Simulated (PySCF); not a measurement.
Gas-phase reaction: GaCl + Cl2 + GaH2Cl = 2 GaHCl2

Computed with PySCF (xtb for GFN2) and rigid-rotor harmonic-oscillator thermochemistry at 1 bar. † marks an energy on the PBE0/def2-TZVP geometry and frequencies; other levels use their own. CCSD(T) freezes the core. 6-31G* has spherical d functions here. All species are closed-shell singlets. Ga: all electrons, no relativistic terms. GaH2Cl, GaHCl2: computed as isolated molecules; such fragments, hydroxides, amides, oligomers or adducts are transient or little studied in the gas. CCSD(T) isn't extrapolated to the basis-set limit; its ΔH°(298 K) is -432.6 kJ in def2-SVP and -412.0 kJ in def2-TZVPP. The harmonic model lacks anharmonicity and excited electronic states, which grow with temperature; levels with a mode under 35 cm⁻¹ are left out.

| level | ΔE electronic, kJ | ΔH°(298 K), kJ | ΔS°(298 K), J/K | ΔG°(2000 K), kJ |
|---|---|---|---|---|
| BLYP/def2-TZVP† | -332 | -328 | -127 | -90 |
| CCSD(T)/def2-TZVPP† | -416 | -412 | -127 | -173 |
| GFN2-xTB | -360 | -357 | -123 | -128 |
| HF/6-31G* | -426 | -422 | -129 | -179 |
| PBE0/def2-QZVP† | -392 | -389 | -127 | -150 |
| PBE0/def2-TZVP | -396 | -392 | -127 | -153 |
| r2SCAN/def2-TZVP† | -417 | -413 | -127 | -174 |
| ωB97M-V/def2-TZVP† | -393 | -389 | -127 | -150 |
| ωB97X-V/def2-TZVP† | -412 | -408 | -127 | -169 |
ΔH° is lowest at HF/6-31G* and highest at BLYP/def2-TZVP†. No reference value is set beside these.
